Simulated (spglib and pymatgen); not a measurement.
**P₃Pd in Im-3**

Space group Im-3 (No. 204); a = b = c = 8.223 Å, α = β = γ = 90.00°

```json
[
 {"atom": "P", "site": "24g", "symmetry": "m..", "x": "0.0000", "y": "0.3643", "z": "0.1349"},
 {"atom": "Pd", "site": "8c", "symmetry": ".-3.", "x": "0.2500", "y": "0.2500", "z": "0.2500"}
]
```

The cell is strained by -2 % along [100]; perpendicular directions and fractional coordinates are kept.

### Question
Which space group has the crystal after this change?

### Answer
Orthorhombic, point group mmm (order 8, from 24), Pearson symbol oI32. Sites in one of the equivalent settings:

Space group Immm (No. 71); a = 8.0581 Å, b = c = 8.2225 Å, α = β = γ = 90.00°

```tsv
atom	site	symmetry	x	y	z
P	8n	..m	0.3643	0.1349	0.0000
P	8l	m..	0.0000	0.3643	0.1349
P	8m	.m.	0.1349	0.0000	0.3643
Pd	8k	-1	0.2500	0.2500	0.2500
```

Structure: Materials Project mp-1021498, relaxed with DFT. (spglib and pymatgen; tolerance 0.01 Å.)
